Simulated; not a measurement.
# Gaps and decay in BP/GaN stacks, part 4 of 4

Aim: gap, minibands and decay constants of BP/GaN superlattices of several periods. The crystals are BP zinc blende(111) and GaN zinc blende(111), on a common net of side 3.217 Å (+0.0 % and +0.0 % against typed lattice constants near PBE's). Layer spacings come from each crystal relaxed along the normal on that net, and the joins take bond lengths estimated from both crystals. The stacks are then relaxed. The first steps treat the bulk crystals alone. LDA has lattice constants of its own, so the true strain differs.

LDA DFT, plane waves, PAW files (the session's first sound run).

So far, gap on path (eV): step 3 (band edges, crystal BP zinc blende(111)) 1.07; step 5 (the bulk crystal and its band edges, crystal GaN zinc blende(111)) 1.60; step 7 (band edges of the superlattice, atomic layers of each crystal 2×6, k-mesh …) 0.582.

**10. Band edges of the superlattice, atomic layers of each crystal 6×6, k-mesh 12×12×2**

Another period, with its own band edges.

File input.yaml:

```yaml
crystal:
  lattice:
    - [3.217, 0.0, 0.0]
    - [-1.6085, 2.786003724, 0.0]
    - [0.0, 0.0, 15.4021416914]
  atoms:
    - { symbol: P, position: [0.0, 0.0, 0.0010172541] }
    - { symbol: B, position: [0.3333333333, 0.6666666667, 0.0415039775] }
    - { symbol: P, position: [0.3333333333, 0.6666666667, 0.1673863496] }
    - { symbol: B, position: [0.6666666667, 0.3333333333, 0.2081194915] }
    - { symbol: P, position: [0.6666666667, 0.3333333333, 0.3336868503] }
    - { symbol: B, position: [0.0, 0.0, 0.3788550603] }
    - { symbol: "N", position: [0.0, 0.0, 0.4799154732] }
    - { symbol: Ga, position: [0.3333333333, 0.6666666667, 0.5203245319] }
    - { symbol: "N", position: [0.3333333333, 0.6666666667, 0.6448022239] }
    - { symbol: Ga, position: [0.6666666667, 0.3333333333, 0.6846531635] }
    - { symbol: "N", position: [0.6666666667, 0.3333333333, 0.8091773775] }
    - { symbol: Ga, position: [0.0, 0.0, 0.849870806] }
kpoints:
  mp_grid: { grid: [12, 12, 2] }
  band_path: { path: [VBM, CBM], npoints: 24 }
scf:
  occupations: { method: fixed }
  max_iter: 120
hamiltonian:
  xc: lda
output:
  eigenvalues: true
  write_potential: true
  write_density: true
  volumetric_format: npy
```

Command:

```bash
> dft run input.yaml --threads 4 --pin off --max-ram 10240MiB --backend cpu --events-out ev --progress --plain --runs-dir out
```

Numbers of over 12 decimals in the logs are rounded to 6 here.

Output:

```text
[...]
Crystal: 12 atoms, lattice volume = 138.043 Å³
Basis set: ecut = 420 eV, 2775 PW (Γ)
Bands: 51, of which v1, the nominal top of the filled ones, is band 39 counted from 1 (38 counted from 0)
Symmetry: 6 space group operations
[...]
k-points: 38 of 288 (time reversal used)
[...]
SCF iter   1: F=—  HF=-14875.993082 eV  |F-HF|=—  |Δ(HF+E_count)|=         —  Δρ=9.99e-3  dr2=3.10e-1  ethr=1.77e-3  ⟨swp⟩=5.3  Hψ=6820  notcnv=0  defer=348
[...]
SCF iter   8: F=-14875.926516 eV  HF=-14875.926516 eV  |F-HF|=3.86e-8  |Δ(HF+E_count)|=   1.19e-7  Δρ=7.22e-6  dr2=6.94e-8  ethr=1.28e-10  ⟨swp⟩=14.6  Hψ=10224  notcnv=0
SCF 1 converged in 8 iterations: F = -14875.926516 eV  dr2 = 6.94e-8
[...]
SCF converged after 8 iterations
Free energy (F): -14875.926516 eV
[...]
Internal energy: -14875.926516 eV  (E = F + TS)
E sigma→0 (E₀):  -14875.926516 eV
Fermi energy:    10.219861 eV
[...]
--- Band table (eV; the first three rows and the last of 38) ---
  k-point 0: bands = [... 35 lower, 9.1510, 9.3528, 10.2199, 10.2199, 10.9629, 12.1191, 12.5200, 13.7201, ... 8 higher]
  k-point 1: bands = [... 35 lower, 9.1560, 9.1560, 10.2178, 10.2178, 11.3805, 11.8069, 12.5718, 13.7199, ... 8 higher]
  k-point 2: bands = [... 35 lower, 8.9826, 9.3301, 9.6209, 10.0633, 11.3575, 12.3978, 12.8710, 13.5549, ... 8 higher]
  k-point 37: bands = [... 35 lower, 6.2975, 6.8401, 7.0123, 7.1505, 13.1724, 13.3497, 13.4234, 14.4519, ... 8 higher]
```

Wall time 18 s (4 threads of Intel Xeon Platinum 8375C at 2.90GHz (Ice Lake), shared host); peak memory 0.62 GiB.

This step gave:

* gap on the k-mesh: 0.7430 eV
* gap on path: 0.7430 eV, by band count; negative where bands overlap
* edge places on path: 0, 0 1/A along the path

Levels at VBM (eV): -7.18, -6.93, -3.81, -3.46, -3.29, -3.29, -2.62, -2.62, -2.11, -2.11, -1.83, -1.83, -1.07, -1.07, -0.87, 0.00, 0.00, 0.74, 1.90, 2.30, 3.50, 3.56, 3.56, 3.95, 4.25, 4.33, 4.33, 4.62, 4.62.

The searched edges give 0.743 eV, as on the mesh.

Between step 7 and this run (12 atoms and atomic layers of each crystal 6×6) the value for the gap on path moves from 0.582 eV to 0.743 eV.

**11. Minibands and complex bands along the stacking, atomic layers of each crystal 6×6**

This step: LDA DFT, plane waves, PAW files; complex bands by layer matching along the plane's normal.

The whole cell is now the period, so open channels are minibands and Im kz is the decay through the stack.

input.yaml, as its differences from that of step 10:

```diff
@@ -20,3 +20,2 @@
   mp_grid: { grid: [12, 12, 2] }
-  band_path: { path: [VBM, CBM], npoints: 24 }
 scf:
@@ -28,4 +27,6 @@
   eigenvalues: true
-  write_potential: true
-  write_density: true
-  volumetric_format: npy
+  transmission:
+    leads: [[0, 0]]
+    kpoints: [[0.0, 0.0], [0.5, 0.0]]
+    e_range: [-1.5, 2.24]
+    de: 0.05
```

Output:

```text
[...]
Crystal: 12 atoms, lattice volume = 138.043 Å³
Basis set: ecut = 420 eV, 2775 PW (Γ)
Bands: 51, of which v1, the nominal top of the filled ones, is band 39 counted from 1 (38 counted from 0)
Symmetry: 6 space group operations
[...]
k-points: 38 of 288 (time reversal used)
[...]
SCF iter   1: F=—  HF=-14875.993082 eV  |F-HF|=—  |Δ(HF+E_count)|=         —  Δρ=9.99e-3  dr2=3.10e-1  ethr=1.77e-3  ⟨swp⟩=5.3  Hψ=6820  notcnv=0  defer=348
[...]
SCF iter   8: F=-14875.926516 eV  HF=-14875.926516 eV  |F-HF|=3.86e-8  |Δ(HF+E_count)|=   1.19e-7  Δρ=7.22e-6  dr2=6.94e-8  ethr=1.28e-10  ⟨swp⟩=14.6  Hψ=10224  notcnv=0
SCF 1 converged in 8 iterations: F = -14875.926516 eV  dr2 = 6.94e-8
[...]
transmission: 21 of 42 steps passed
transmission: 42 of 42 steps passed
SCF converged after 8 iterations
Free energy (F): -14875.926516 eV
[...]
Internal energy: -14875.926516 eV  (E = F + TS)
E sigma→0 (E₀):  -14875.926516 eV
Fermi energy:    10.219861 eV
[...]
--- Band table (eV; the first three rows and the last of 38) ---
  k-point 0: bands = [... 35 lower, 9.1510, 9.3528, 10.2199, 10.2199, 10.9629, 12.1191, 12.5200, 13.7201, ... 8 higher]
  k-point 1: bands = [... 35 lower, 9.1560, 9.1560, 10.2178, 10.2178, 11.3805, 11.8069, 12.5718, 13.7199, ... 8 higher]
  k-point 2: bands = [... 35 lower, 8.9826, 9.3301, 9.6209, 10.0633, 11.3575, 12.3978, 12.8710, 13.5549, ... 8 higher]
  k-point 37: bands = [... 35 lower, 6.2975, 6.8401, 7.0123, 7.1505, 13.1724, 13.3497, 13.4234, 14.4519, ... 8 higher]
--- Transmission ---
  basis      : 85 plane waves across, 21 finite elements along
  points     : 2, as listed
[...]
channels       : 0.000000e0 a spin
[...]
slowest decay  : 0.1111 /Å at (0.0000, 0.0000)
```

The job ended after 13 s (4 threads; peak memory 0.6 GiB; 38 s of CPU time).

This step gave:

| Quantity | Value |
| --- | --- |
| decay constant at the filling level, zone centre | 0.1111 Å⁻¹ |
| decay constant at the filling level, slowest listed point | 0.1111 Å⁻¹ |

Lower lead, k parallel (0, 0); values up to 1.17 1/Å, a degenerate pair printed once or twice; energies at which all values exceed this have no row. Table of Im kz of the slowest decaying states by energy, zero at the highest filled level on the SCF mesh:

```csv
energy (eV),decay 1 (Å⁻¹),decay 2 (Å⁻¹),decay 3 (Å⁻¹),decay 4 (Å⁻¹)
-1.5000,0.0556,0.319,-,-
-1.2500,0.307,-,-,-
-1.0000,0.261,-,-,-
-0.7500,0.0648,0.366,-,-
-0.5000,0.104,0.391,-,-
-0.2500,0.121,0.378,-,-
0.0000,0.0694,0.126,-,-
0.2500,0.118,0.415,-,-
0.5000,0.0941,0.468,1.16,-
0.7500,0.499,1.14,-,-
1.0000,0.518,1.12,-,-
1.2500,0.0443,0.529,1.10,1.17
1.5000,0.0458,0.535,1.07,1.12
1.7500,0.535,1.05,1.07,-
2.0000,0.0778,0.531,1.02,1.03
```

Lower lead, k parallel (0.5, 0); values up to 1.17 1/Å, a degenerate pair printed once or twice; energies at which all values exceed this have no row. Table of Im kz of the slowest decaying states by energy, zero at the highest filled level on the SCF mesh:

```csv
energy (eV),decay 1 (Å⁻¹),decay 2 (Å⁻¹),decay 3 (Å⁻¹),decay 4 (Å⁻¹)
-1.50,0.198,0.299,0.333,1.00
-1.35,0.216,0.332,0.343,0.977
-1.20,0.230,0.331,0.374,0.954
-1.05,0.243,0.329,0.399,0.930
-0.90,0.253,0.327,0.420,0.905
-0.75,0.261,0.324,0.437,0.880
-0.60,0.267,0.321,0.452,0.853
-0.45,0.272,0.317,0.465,0.827
-0.30,0.274,0.313,0.476,0.799
-0.15,0.274,0.310,0.486,0.770
0.00,0.270,0.308,0.494,0.740
0.15,0.264,0.306,0.501,0.708
0.30,0.256,0.305,0.507,0.674
0.40,0.249,0.303,0.510,0.651
0.55,0.237,0.301,0.515,0.613
0.70,0.222,0.297,0.518,0.571
0.85,0.205,0.291,0.521,0.524
1.00,0.185,0.280,0.469,0.523
1.15,0.173,0.234,0.400,0.524
1.30,0.0872,0.269,0.334,0.524
1.45,0.308,0.320,0.524,-
1.60,0.296,0.312,0.523,-
1.75,0.0494,0.272,0.286,0.521
1.90,0.117,0.277,0.519,-
2.05,0.0747,0.221,0.271,0.516
2.20,0.0687,0.242,0.272,0.513
```

At the listed wavevectors the last open channel is at -0.90 eV and the next at +0.75 eV on the grid, wider than the gap, since narrow bands can fall between grid energies. At +0.35 eV, the grid energy nearest the filling level (the middle of the gap on the SCF mesh), the slowest state at the listed wavevectors decays with κ = 0.111 Å⁻¹, its amplitude falling by e over 9.0 Å.

**12. Relaxing the interfaces, stack BP 4 / GaN 2, atomic layers of each crystal 4×2**

This step: LDA DFT, plane waves, PAW files.

System of this step: BP (4) / GaN (2). The cell holds 6 atoms: 2 P, 2 B, 1 N and 1 Ga. Cell: a = 3.217 Å, b = 3.217 Å, c = 7.720 Å, α = 90.0°, β = 90.0°, γ = 120.0°. Regions: 0: BP, 4 atoms (2 P and 2 B); 1: GaN, 2 atoms (1 N and 1 Ga). The structure's axis is c.

The stack is relaxed at a fixed cell, since the spacings at the joins were only estimated. The total length stays as laid.

File input.yaml:

```yaml
crystal:
  lattice:
    - [3.217, 0.0, 0.0]
    - [-1.6085, 2.786003724, 0.0]
    - [0.0, 0.0, 7.7196090617]
  atoms:
    - { symbol: P, position: [0.0, 0.0, 0.0] }
    - { symbol: B, position: [0.3333333333, 0.6666666667, 0.082802344] }
    - { symbol: P, position: [0.3333333333, 0.6666666667, 0.3349342966] }
    - { symbol: B, position: [0.6666666667, 0.3333333333, 0.4177366406] }
    - { symbol: "N", position: [0.6666666667, 0.3333333333, 0.6211043008] }
    - { symbol: Ga, position: [0.0, 0.0, 0.7007725632] }
kpoints:
  mp_grid: { grid: [12, 12, 4] }
scf:
  occupations: { method: fixed }
  max_iter: 120
hamiltonian:
  xc: lda
output:
  eigenvalues: false
  forces: true
relax:
  f_tol: 0.02
  max_steps: 40
```

Output:

```text
[...]
Crystal: 6 atoms, lattice volume = 69.188 Å³
Basis set: ecut = 420 eV, 1369 PW (Γ)
Bands: 23, of which v1, the nominal top of the filled ones, is band 17 counted from 1 (16 counted from 0)
Symmetry: 6 space group operations
[...]
k-points: 69 of 576 (time reversal used)
[...]
F+E_penalty+E_count = -5835.18213205 eV   max|allowed force component| = 1.750e-2 eV/Å
  atoms:
    - { symbol: P, position: [1.5013269885841447e-19, 0, 0.0016906] }
    - { symbol: B, position: [0.333333, 0.666667, 0.081209] }
    - { symbol: P, position: [0.333333, 0.666667, 0.330935] }
    - { symbol: B, position: [0.666667, 0.333333, 0.420062] }
    - { symbol: N, position: [0.666667, 0.333333, 0.620302] }
    - { symbol: Ga, position: [2.1133365277024008e-19, 0, 0.703152] }
[...]
[key lines of the parts left out:]
SCF converged after 2 iterations
Free energy (F): -5835.182132 eV
Fermi energy:    9.958173 eV
```

It took 7.8 s on 4 threads; peak memory 0.47 GiB; 28 s of CPU time.

Step by step:

```csv
step,energy less that of the first step (eV),largest force component (eV/Å)
1,0.0000,0.9333
2,-0.0241,0.3665
3,-0.0277,0.0807
4,-0.0280,0.0175
5,-0.0280,0.0175
```

Forces are held to the 6 operations that the run works with; a distortion that breaks them can't arise in this run.

The atoms that moved most (Å):

```csv
atom,dx,dy,dz,length
P3,0.000,0.000,-0.031,0.031
Ga6,0.000,0.000,0.018,0.018
B4,0.000,0.000,0.018,0.018
P1,0.000,0.000,0.013,0.013
B2,0.000,0.000,-0.012,0.012
N5,0.000,0.000,-0.006,0.006
```

The relaxed structure:

```xyz
6
Lattice="3.2170 0.0000 0.0000 -1.6085 2.7860 0.0000 0.0000 0.0000 7.7196" Properties=species:S:1:pos:R:3 pbc="T T T"
P     0.0000    0.0000    0.0131
B     0.0000    1.8573    0.6269
P     0.0000    1.8573    2.5547
B     1.6085    0.9287    3.2427
N     1.6085    0.9287    4.7885
Ga    0.0000    0.0000    5.4281
```

The largest force component on a free atom ends at 0.017 eV/Å.

**13. Band edges of the superlattice, atomic layers of each crystal 4×2, k-mesh 12×12×4**

Another period, with its own band edges.

File input.yaml:

```yaml
crystal:
  lattice:
    - [3.217, 0.0, 0.0]
    - [-1.6085, 2.786003724, 0.0]
    - [0.0, 0.0, 7.7196090617]
  atoms:
    - { symbol: P, position: [0.0, 0.0, 0.0016906047] }
    - { symbol: B, position: [0.3333333333, 0.6666666667, 0.0812091726] }
    - { symbol: P, position: [0.3333333333, 0.6666666667, 0.3309348929] }
    - { symbol: B, position: [0.6666666667, 0.3333333333, 0.4200615501] }
    - { symbol: "N", position: [0.6666666667, 0.3333333333, 0.6203015892] }
    - { symbol: Ga, position: [0.0, 0.0, 0.7031523357] }
kpoints:
  mp_grid: { grid: [12, 12, 4] }
  band_path: { path: [VBM, CBM], npoints: 24 }
scf:
  occupations: { method: fixed }
  max_iter: 120
hamiltonian:
  xc: lda
output:
  eigenvalues: true
  write_potential: true
  write_density: true
  volumetric_format: npy
```

Output:

```text
[...]
Crystal: 6 atoms, lattice volume = 69.188 Å³
Basis set: ecut = 420 eV, 1369 PW (Γ)
Bands: 23, of which v1, the nominal top of the filled ones, is band 17 counted from 1 (16 counted from 0)
Symmetry: 6 space group operations
[...]
k-points: 69 of 576 (time reversal used)
[...]
--- Band table (eV; the first three rows and the last of 69) ---
  k-point 0: bands = [... 13 lower, 8.2786, 9.0257, 9.9581, 9.9581, 11.0514, 13.5318, 13.5847, 13.5847, ... 2 higher]
  k-point 1: bands = [... 13 lower, 8.3173, 8.3173, 9.8893, 9.8893, 11.5787, 13.5641, 13.6824, 13.6824, ... 2 higher]
  k-point 2: bands = [... 13 lower, 8.3584, 8.3584, 9.8193, 9.8193, 11.9901, 13.6431, 13.7843, 13.7843, ... 2 higher]
  k-point 68: bands = [... 13 lower, 4.9482, 5.0390, 6.1811, 6.2741, 13.2488, 14.2020, 14.6776, 16.0634, ... 2 higher]
[key lines of the parts left out:]
SCF converged after 8 iterations
Free energy (F): -5835.182132 eV
Fermi energy:    9.958141 eV
```

Run time: 6 s. Hardware: 4 threads; peak memory 0.45 GiB.

Levels at VBM (eV): -7.44, -6.89, -3.19, -3.19, -1.68, -1.68, -0.93, 0.00, 0.00, 1.09, 3.57, 3.63, 3.63, 4.59, 4.60.

The searched edges give 1.09 eV, as on the mesh.

Between step 7 and this run (6 atoms and atomic layers of each crystal 4×2) the value for the gap on path moves from 0.582 eV to 1.09 eV.

**14. Minibands and complex bands along the stacking, atomic layers of each crystal 4×2, k-mesh 12×12×4**

This step: LDA DFT, plane waves, PAW files; complex bands by layer matching along the plane's normal.

The whole cell is now the period, so open channels are minibands and Im kz is the decay through the stack.

input.yaml, as its differences from that of step 13:

```diff
@@ -14,3 +14,2 @@
   mp_grid: { grid: [12, 12, 4] }
-  band_path: { path: [VBM, CBM], npoints: 24 }
 scf:
@@ -22,4 +21,6 @@
   eigenvalues: true
-  write_potential: true
-  write_density: true
-  volumetric_format: npy
+  transmission:
+    leads: [[0, 0]]
+    kpoints: [[0.0, 0.0], [0.5, 0.0]]
+    e_range: [-1.5, 2.59]
+    de: 0.06
```

Output:

```text
[...]
Crystal: 6 atoms, lattice volume = 69.188 Å³
Basis set: ecut = 420 eV, 1369 PW (Γ)
Bands: 23, of which v1, the nominal top of the filled ones, is band 17 counted from 1 (16 counted from 0)
Symmetry: 6 space group operations
[...]
k-points: 69 of 576 (time reversal used)
[...]
k-point 68: bands = [... 13 lower, 4.9482, 5.0390, 6.1811, 6.2741, 13.2488, 14.2020, 14.6776, 16.0634, ... 2 higher]
--- Transmission ---
  basis      : 85 plane waves across, 11 finite elements along
  points     : 2, as listed
[...]
crystal 0  : P2B2N1Ga1, at the sites [0, 0], period 7.7196 Å: whole cells are its period
[...]
channels       : 0.000000e0 a spin
[...]
slowest decay  : 0.1339 /Å at (0.0000, 0.0000)
[key lines of the parts left out:]
SCF converged after 8 iterations
Free energy (F): -5835.182132 eV
Fermi energy:    9.958141 eV
```

It took 5.5 s on 4 threads; peak memory 0.45 GiB.

Lower lead, k parallel (0, 0); values up to 1.5 1/Å, a degenerate pair printed once or twice; energies at which all values exceed this have no row. The Im kz of the slowest decaying states by energy, zero at the highest filled level on the SCF mesh:

```csv
energy (eV),decay 1 (Å⁻¹),decay 2 (Å⁻¹),decay 3 (Å⁻¹),decay 4 (Å⁻¹)
-1.380,0.303,1.26,-,-
-1.200,0.346,1.24,-,-
-1.020,0.361,1.23,-,-
-0.780,0.0729,0.355,1.21,-
-0.600,0.103,0.332,1.20,-
-0.420,0.122,0.288,1.18,1.50
-0.180,0.132,0.137,1.16,1.47
0.000,0.0176,0.143,1.15,1.45
0.180,0.145,0.255,1.13,1.43
0.420,0.140,0.342,1.11,1.41
0.600,0.130,0.379,1.10,1.40
0.780,0.111,0.404,1.08,1.38
1.020,0.0591,0.427,1.06,1.38
1.200,0.438,1.04,1.42,-
1.380,0.445,1.02,1.38,-
1.620,0.449,0.994,1.32,-
1.800,0.448,0.974,1.29,-
1.980,0.444,0.954,1.25,-
2.220,0.124,0.434,0.925,1.20
2.400,0.168,0.423,0.902,1.16
```

At the listed wavevectors the last open channel is at -0.06 eV and the next at +1.14 eV on the grid. At +0.54 eV, the grid energy nearest the filling level (the middle of the gap on the SCF mesh), the slowest state at the listed wavevectors decays with κ = 0.134 Å⁻¹, its amplitude falling by e over 7.5 Å.

**15. Results**

```json
{
 "gap, 2+6 layers": "0.582 eV",
 "gap, 6+6 layers": "0.743 eV",
 "gap, 4+2 layers": "1.09 eV",
 "least decay at +0.30 eV, listed points, 2+6 layers": "0.107 Å⁻¹",
 "least decay at +0.35 eV, listed points, 6+6 layers": "0.111 Å⁻¹",
 "least decay at +0.54 eV, listed points, 4+2 layers": "0.134 Å⁻¹"
}
```

What this shows: The gap is smallest for 2+6 layers and largest for 4+2, a spread of 0.51 eV (0.582 to 1.09 eV). Both layers differ between these two. Thickening the first crystal alone, from 2 to 6 planes, takes the gap from 0.582 to 0.743 eV. A semilocal functional narrows gaps.

[Logs are printed without paths, hosts, clocks, repeated set-up lines and the standing remarks that a program may print on its own settings, such as how far it seeks lower states.]

[Hosts, paths, dates, database ids (printed as entryN), source tags and the programs' standing remarks are cut or masked in the printed files.]
